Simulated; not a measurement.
CoH, multiplicity 3 (the spin of the measured ground state), most abundant isotopes (58.9332 and 1.0078 u). Constants from fifth-degree fits in 1/R to seven points on the lowest solution found; no spin–orbit coupling, no relativity up to Kr; ω_e x_e and α_e move by some per cent with the fit.

Correlated levels freeze the inner cores; with def2 sets outer-core shells near the valence are correlated too.

Run with Gaussian orbitals. Each number belongs to the level named beside it.

| level | r_e (Å) | ω_e (cm⁻¹) | ω_e x_e (cm⁻¹) | α_e (cm⁻¹) |
|---|---|---|---|---|
| PBE/def2-TZVPP | 1.5188 | 1841.1 | 32.6 | 0.220 |
| CCSD(T)/def2-TZVPP | 1.5257 | 1766.7 | 31.9 | 0.234 |

D_e from total energies of the atoms and the molecule: 2.68 eV at PBE/def2-TZVPP; 2.13 eV at CCSD(T)/def2-TZVPP.

Q: Derive the rotational constants, the centrifugal constant, the fundamental, the zero-point energy and the force constant, and test the Morse rule for the well depth.

A: 
μ = 0.99088 u.
- PBE/def2-TZVPP: B_e = 16.8576/(μ r_e²) = 7.3749 cm⁻¹; B₀ = B_e − α_e/2 = 7.2648 cm⁻¹; D = 4B_e³/ω_e² = 4.73e-04 cm⁻¹; fundamental ω_e − 2ω_e x_e = 1776 cm⁻¹; zero-point energy ω_e/2 − ω_e x_e/4 = 912 cm⁻¹; k = μ(2πcω_e)² = 198 N/m; a Morse well would hold ω_e²/(4ω_e x_e) = 3.23 eV against the computed D_e of 2.68 eV
- CCSD(T)/def2-TZVPP: B_e = 16.8576/(μ r_e²) = 7.3089 cm⁻¹; B₀ = B_e − α_e/2 = 7.1921 cm⁻¹; D = 4B_e³/ω_e² = 5.00e-04 cm⁻¹; fundamental ω_e − 2ω_e x_e = 1703 cm⁻¹; zero-point energy ω_e/2 − ω_e x_e/4 = 875 cm⁻¹; k = μ(2πcω_e)² = 182 N/m; a Morse well would hold ω_e²/(4ω_e x_e) = 3.03 eV against the computed D_e of 2.13 eV
